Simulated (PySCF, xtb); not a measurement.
C2H3ClO2Si, SMILES Cl[SiH]1OC=CO1.

GFN2-xTB (xtb) at its own geometry gives an orbital gap of 4.78 eV and a dipole moment of 2.22 D.

Geometry optimised at B3LYP-D3(BJ)/def2-SVP. This is a generated structure with no PubChem entry under its InChIKey; it may be hypothetical.

**Question.** What does PBE/def2-TZVP run with PySCF give? (Estimate from the structure and the level; the computed values follow.)

**Answer.** gap 4.59 eV (levels -5.38 and -0.79 eV), dipole 0.99 D.
